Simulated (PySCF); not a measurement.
Gas-phase reaction: 2 GaCl3 + H2 = 2 GaH + 6 Cl

Energies from PySCF (xtb for GFN2), thermal terms from the rigid-rotor harmonic-oscillator model, ideal gas at 1 bar. † marks an energy on the PBE0/def2-TZVP geometry and frequencies; other levels use their own. Open shells (unrestricted): Cl (multiplicity 2, electronic degeneracy 6); the rest are closed-shell singlets. GFN2 has no spin-polarisation term. Spin-orbit splitting is ignored; it lowers the true energy and changes the entropy of Cl. B3LYP is the form with VWN-RPA correlation. Ga: all electrons, no relativistic terms. GaH: computed as isolated molecules; such fragments, hydroxides, amides, oligomers or adducts are transient or little studied in the gas. The harmonic model lacks anharmonicity and excited electronic states, which grow with temperature; levels with a mode under 35 cm⁻¹ are left out.

ΔH° and ΔS° at 298 K: B3LYP/def2-TZVP† 1929 kJ, 627 J/K; BLYP/def2-TZVP† 1893 kJ, 627 J/K; GFN2-xTB 2089 kJ, 618 J/K; M06-2X/def2-TZVP† 2116 kJ, 627 J/K.

Q: With the heat capacities included, give log10 K (1 bar) at 800, 1000, 1200, 1800, 2500 K from B3LYP/def2-TZVP†, BLYP/def2-TZVP†, GFN2-xTB, M06-2X/def2-TZVP†.

A: 
| T (K) | B3LYP/def2-TZVP† | BLYP/def2-TZVP† | GFN2-xTB | M06-2X/def2-TZVP† |
|---|---|---|---|---|
| 800 | -93.2 | -90.8 | -104.1 | -105.4 |
| 1000 | -68.0 | -66.1 | -76.8 | -77.8 |
| 1200 | -51.2 | -49.7 | -58.6 | -59.4 |
| 1800 | -23.2 | -22.2 | -28.2 | -28.7 |
| 2500 | -7.6 | -6.8 | -11.2 | -11.5 |
